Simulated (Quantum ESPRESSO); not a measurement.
Cs2KSbCl6, space group I4/mmm (No. 139):

```yaml
crystal:
  lattice:
    - [0.00000, 5.75174, 5.58089]
    - [5.75174, 0.00000, 5.58089]
    - [5.75174, 5.75174, 0.00000]
  atoms:
    - { symbol: K, position: [0.50000, 0.50000, 0.50000] }
    - { symbol: Cs, position: [0.75000, 0.75000, 0.75000] }
    - { symbol: Cs, position: [0.25000, 0.25000, 0.25000] }
    - { symbol: Sb, position: [0.00000, 0.00000, 0.00000] }
    - { symbol: Cl, position: [0.76690, 0.23310, 0.23310] }
    - { symbol: Cl, position: [0.23310, 0.76690, 0.76690] }
    - { symbol: Cl, position: [0.23310, 0.76690, 0.23310] }
    - { symbol: Cl, position: [0.76690, 0.23310, 0.76690] }
    - { symbol: Cl, position: [0.23655, 0.23655, 0.76345] }
    - { symbol: Cl, position: [0.76345, 0.76345, 0.23655] }
```
The cell was made here from a computed Materials Project entry: strained by -2 % along the cube axis and by +1 % across it, atoms relaxed (PBE without dispersion, pw.x of a modified build of Quantum ESPRESSO, symmetry kept). The parent is Cs2KSbCl6 in Fm-3m; whether this form has been observed was not checked. Stability against distortions was not tested.

```csv
site,Wyckoff letter,site symmetry
K,b,4/mmm
Cs,d,-4m2
Sb,a,4/mmm
Cl1,h,m2m
Cl2,e,4mm
```

Cores are frozen. Against all-electron runs on small test molecules, this scheme's |Vzz| missed by +10 % on K, −3 to −9 % on Cl. Sb had no test against all-electron runs. Spin–orbit coupling is left out, a limit on Sb.

Q: Where does symmetry force the field gradient to vanish or to be axial, and what does a PBE PAW density (pw.x of Quantum ESPRESSO, JTH datasets) with the all-electron reconstruction of Petrilli and co-workers give?

A: 
```csv
site,by symmetry,Vzz (a.u.),η_Q
K,"axial, η = 0 (an axis of order 3 or more)",-0.083,0.00
Cs,"axial, η = 0 (an axis of order 3 or more)",under 0.02,–
Sb,"axial, η = 0 (an axis of order 3 or more)",-0.189,0.00
Cl1,η is free,1.016,0.04
Cl2,"axial, η = 0 (an axis of order 3 or more)",0.983,0.00
```
